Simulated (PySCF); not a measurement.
Gas-phase reaction: Al(CH₃)₃ + AlH = CH₄ + 2 AlCH₃

Computed with PySCF and rigid-rotor harmonic-oscillator thermochemistry at 1 bar. † marks an energy on the PBE0/def2-TZVP geometry and frequencies; other levels use their own. MP2 and CCSD(T) freeze the core. All species are closed-shell singlets. B3LYP is the form with VWN-RPA correlation. AlCH₃: computed as isolated molecules; such fragments, hydroxides, amides, oligomers or adducts are transient or little studied in the gas. MP2 isn't extrapolated to the basis-set limit. CCSD(T) isn't extrapolated to the basis-set limit.

```tsv
level	ΔH°(298 K), kJ
B3LYP/def2-TZVP†	83
CCSD(T)/def2-SVP†	___
HF/def2-TZVP†	82
M06-2X/def2-TZVP†	93
MP2/def2-TZVPP†	105
PBE0/def2-TZVP	___
r2SCAN/def2-TZVP†	___
ωB97M-V/def2-TZVP†	98
ωB97X-V/def2-TZVP†	___
```

Q: Some entries are withheld; supply them.

A: 
- CCSD(T)/def2-SVP†, ΔH°(298 K), kJ: 78
- PBE0/def2-TZVP, ΔH°(298 K), kJ: 96
- r2SCAN/def2-TZVP†, ΔH°(298 K), kJ: 111
- ωB97X-V/def2-TZVP†, ΔH°(298 K), kJ: 110
